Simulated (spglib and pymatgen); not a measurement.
Ba3Fe2TeO9: one structure

The cell below is in an arbitrary setting: basis, origin, orientation and order of atoms are not standard.

```yaml
crystal:
  lattice:
    - [5.86328, 0.00000, 14.46010]
    - [5.86328, 0.00000, 0.00000]
    - [-2.93164, 5.07775, 0.00000]
  atoms:
    - { symbol: Ba, position: [0.98544, 0.14048, 0.45690] }
    - { symbol: Ba, position: [0.83354, 0.62571, 0.12356] }
    - { symbol: Ba, position: [0.16594, 0.62665, 0.79023] }
    - { symbol: Ba, position: [0.48544, 0.30715, 0.79023] }
    - { symbol: Ba, position: [0.66594, 0.45998, 0.45690] }
    - { symbol: Ba, position: [0.33354, 0.12571, 0.12356] }
    - { symbol: Fe, position: [0.07174, 0.38751, 0.12356] }
    - { symbol: Fe, position: [0.93524, 0.85735, 0.79023] }
    - { symbol: Fe, position: [0.57174, 0.88751, 0.12356] }
    - { symbol: Fe, position: [0.43524, 0.69068, 0.45690] }
    - { symbol: O, position: [0.50044, 0.28981, 0.28906] }
    - { symbol: O, position: [0.00044, 0.12781, 0.95806] }
    - { symbol: O, position: [0.00044, 0.62431, 0.95806] }
    - { symbol: O, position: [0.16464, 0.12236, 0.77906] }
    - { symbol: O, position: [0.32524, 0.10061, 0.60686] }
    - { symbol: O, position: [0.82524, 0.11731, 0.09016] }
    - { symbol: O, position: [0.66464, 0.45011, 0.95131] }
    - { symbol: O, position: [0.50044, 0.79331, 0.28906] }
    - { symbol: O, position: [0.82524, 0.11731, 0.64026] }
    - { symbol: O, position: [0.32524, 0.65071, 0.60686] }
    - { symbol: O, position: [0.32524, 0.65071, 0.15696] }
    - { symbol: O, position: [0.66464, 0.96686, 0.95131] }
    - { symbol: O, position: [0.66464, 0.96686, 0.46806] }
    - { symbol: O, position: [0.16464, 0.12236, 0.29581] }
    - { symbol: O, position: [0.50044, 0.79331, 0.79256] }
    - { symbol: O, position: [0.00044, 0.62431, 0.45456] }
    - { symbol: O, position: [0.82524, 0.66741, 0.64026] }
    - { symbol: O, position: [0.16464, 0.63911, 0.29581] }
    - { symbol: Te, position: [0.73914, 0.05345, 0.79023] }
    - { symbol: Te, position: [0.23914, 0.88678, 0.45690] }
```

Task: Determine the space group and list the independent atoms.

Result: Hexagonal, point group 6mm, Pearson symbol hP30; the primitive cell holds 30 atoms. Sites, in one of the equivalent choices of origin:

Space group P6₃mc (No. 186); a = b = 5.8633 Å, c = 14.4601 Å, α = β = 90.00°, γ = 120.00°

| atom | site | symmetry | x | y | z |
|---|---|---|---|---|---|
| Ba | 2b | 3m. | 0.3333 | 0.6667 | 0.0858 |
| Ba | 2b | 3m. | 0.3333 | 0.6667 | 0.4053 |
| Ba | 2a | 3m. | 0.0000 | 0.0000 | 0.2534 |
| Fe | 2a | 3m. | 0.0000 | 0.0000 | 0.4916 |
| Fe | 2b | 3m. | 0.6667 | 0.3333 | 0.3551 |
| Te | 2b | 3m. | 0.6667 | 0.3333 | 0.1590 |
| O | 6c | .m. | 0.5167 | 0.0334 | 0.2451 |
| O | 6c | .m. | 0.3445 | 0.1723 | 0.0845 |
| O | 6c | .m. | 0.3310 | 0.1655 | 0.4203 |

Coordinates from mp-1228445 of the Materials Project (computed, not measured). (spglib and pymatgen; tolerance 0.01 Å.)
